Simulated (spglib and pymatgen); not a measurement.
Total pair distribution g(r) of the ideal crystal, all pairs weighted alike, broadened by a Gaussian of σ = 0.08 Å:

(r (Å), g(r)): (1.9, 0.00); (2.0, 0.01); (2.1, 0.45); (2.2, 3.48); (2.3, 5.68); (2.4, 1.96); (2.5, 0.14); (2.6, 0.00); (2.7, 0.01); (2.8, 0.14); (2.9, 0.57); (3.0, 0.51); (3.1, 0.10); (3.2, 0.00); (3.3, 0.03); (3.4, 0.31); (3.5, 0.88); (3.6, 1.05); (3.7, 1.16); (3.8, 1.94); (3.9, 2.25); (4.0, 1.73); (4.1, 1.23); (4.2, 1.39); (4.3, 1.14); (4.4, 0.86); (4.5, 0.86); (4.6, 0.99); (4.7, 1.28); (4.8, 1.55); (4.9, 1.18); (5.0, 0.98); (5.1, 0.65); (5.2, 0.42); (5.3, 0.18); (5.4, 0.14); (5.5, 0.17); (5.6, 0.38); (5.7, 0.75); (5.8, 1.11); (5.9, 1.42); (6.0, 1.08)

Question: To which candidate does the pair distribution belong?
(A) BaSi2, Pnma (No. 62), a = 9.0269 Å, b = 6.7873 Å, c = 11.6451 Å, α = β = γ = 90.00°
(B) SiO2, I-43m (No. 217), a = b = c = 8.9170 Å, α = β = γ = 90.00°
(C) FeSi2, Cmce (No. 64), a = 9.8143 Å, b = 7.6976 Å, c = 7.7500 Å, α = β = γ = 90.00°
(D) SiSe2, P2₁/c (No. 14), a = 6.5028 Å, b = 17.3336 Å, c = 6.2540 Å, α = γ = 90.00°, β = 101.41°

Answer: D, SiSe2, P2₁/c (No. 14), a = 6.5028 Å, b = 17.3336 Å, c = 6.2540 Å, α = γ = 90.00°, β = 101.41°

Other candidates: SiO2, DFT-relaxed, Materials Project mp-1188220; BaSi2, DFT-relaxed, Materials Project mp-1477; FeSi2, DFT-relaxed, Materials Project mp-1714.

Coordinates from mp-1250007 of the Materials Project (computed, not measured). By spglib and pymatgen, symprec 0.01 Å.
